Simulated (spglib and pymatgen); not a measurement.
```cif
data_Au12Gd12Sb16
_chemical_formula_sum 'Gd12 Sb16 Au12'
_space_group_name_H-M_alt 'I-43d'
_space_group_IT_number 220
_space_group_name_Hall 'I -4bd 2c 3'
_cell_length_a 10.00509
_cell_length_b 10.00509
_cell_length_c 10.00509
_cell_angle_alpha 90.000
_cell_angle_beta 90.000
_cell_angle_gamma 90.000
loop_
_atom_site_label
_atom_site_type_symbol
_atom_site_symmetry_multiplicity
_atom_site_Wyckoff_symbol
_atom_site_fract_x
_atom_site_fract_y
_atom_site_fract_z
_atom_site_occupancy
Gd1 Gd 12 b 0.12500 0.50000 0.25000 1
Sb1 Sb 16 c 0.16330 0.16330 0.16330 1
Au1 Au 12 a 0.00000 0.25000 0.37500 1
```

**Question.** List the strongest reflections for Fe Kα radiation (λ = 1.93735 Å).

**Answer.** Simulated powder pattern, Fe Kα, λ = 1.93735 Å (kinematic, ideal powder, no thermal factors, no anomalous dispersion; the 30 strongest lines at most, above 1 %, up to 2θ = 90°):

| 2θ (°) | I/Imax (%) | hkl |
|---|---|---|
| 27.44 | 25 | (211) |
| 31.79 | 11 | (220) |
| 35.66 | 5.0 | (310) |
| 42.48 | 100 | (321) |
| 51.31 | 49 | (420) |
| 54.02 | 9.2 | (332) |
| 56.63 | 13 | (422) |
| 59.17 | 12 | (431)+(510) |
| 64.05 | 15 | (521) |
| 68.74 | 2.1 | (530) |
| 73.29 | 6.7 | (611)+(532) |
| 75.52 | 11 | (620) |
| 77.73 | 1.7 | (541) |
| 82.09 | 10 | (631) |
| 84.25 | 12 | (444) |
| 86.41 | 3.7 | (543)+(710) |
| 88.56 | 12 | (640) |

Structure: Materials Project mp-1188599, relaxed with DFT. Analysis: spglib and pymatgen, 0.01 Å.
